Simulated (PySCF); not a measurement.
Gas-phase reaction: TaF5 + O2 ⇌ TaOF3 + F2O

Energies from PySCF (xtb for GFN2), thermal terms from the rigid-rotor harmonic-oscillator model, ideal gas at 1 bar. † marks an energy on the PBE0/def2-TZVP geometry and frequencies; other levels use their own. Open shells (unrestricted): O2 (multiplicity 3); the rest are closed-shell singlets. GFN2 has no spin-polarisation term. Ta: scalar-relativistic def2 core potential, no spin-orbit coupling. TaOF3: computed as isolated molecules; such fragments, hydroxides, amides, oligomers or adducts are transient or little studied in the gas. The harmonic model lacks anharmonicity and excited electronic states, which grow with temperature; levels with a mode under 35 cm⁻¹ are left out. Soft modes under 120 cm⁻¹ make the harmonic entropy rough for TaF5.

```
level               ΔE electronic, kJ  ΔH°(298 K), kJ  ΔS°(298 K), J/K  ΔG°(1200 K), kJ
------------------  -----------------  --------------  ---------------  ---------------
BLYP/def2-TZVP†                   461             460               17              444
GFN2-xTB                          398             396               22              373
M06-2X/def2-TZVP†                 508             507               17              491
PBE/def2-TZVP†                    459             458               17              442
PBE0/def2-QZVP†                   507             506               17              490
PBE0/def2-TZVP                    502             501               17              485
LDA/def2-TZVP†                    462             460               17              444
ωB97M-V/def2-TZVP†                499             498               17              482
```
ΔH° is lowest at GFN2-xTB and highest at M06-2X/def2-TZVP†. No reference value is set beside these.
